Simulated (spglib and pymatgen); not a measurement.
DyHoAl4 in F-43m

Space group F-43m (No. 216); a = b = c = 7.815 Å, α = β = γ = 90.00°

```csv
atom,site,symmetry,x,y,z
Dy,4d,-43m,0.7500,0.7500,0.7500
Ho,4a,-43m,0.0000,0.0000,0.0000
Al,16e,.3m,0.3750,0.3750,0.3750
```

In the conventional cell, repeated periodically, the Al atom at (0.3750, 0.3750, 0.3750) of the first cell is replaced by Sc; no atom relaxes.

Task: What space group results, and how do the sites split?

Result: Trigonal, point group 3m (order 6, from 24), Pearson symbol hR24. (No energy is implied.) Sites in one of the equivalent settings:

Space group R3m, hexagonal axes (No. 160); a = b = 11.0514 Å, c = 13.5352 Å, α = β = 90.00°, γ = 120.00°

```csv
atom,site,symmetry,x,y,z
Dy,9b,.m,0.5000,0.5000,0.7500
Ho,3a,3m,0.0000,0.0000,0.0000
Al,9b,.m,0.1666,0.0833,0.2083
Al,9b,.m,0.5000,0.5000,0.3750
Al,18c,1,0.2500,0.2500,0.8750
Ho,9b,.m,0.0000,0.5000,0.0000
Al,9b,.m,0.0833,0.1667,0.5417
Sc,3a,3m,0.0000,0.0000,0.3750
Dy,3a,3m,0.0000,0.0000,0.7500
```

Coordinates from mp-1225500 of the Materials Project (computed, not measured). (spglib and pymatgen; tolerance 0.01 Å.)
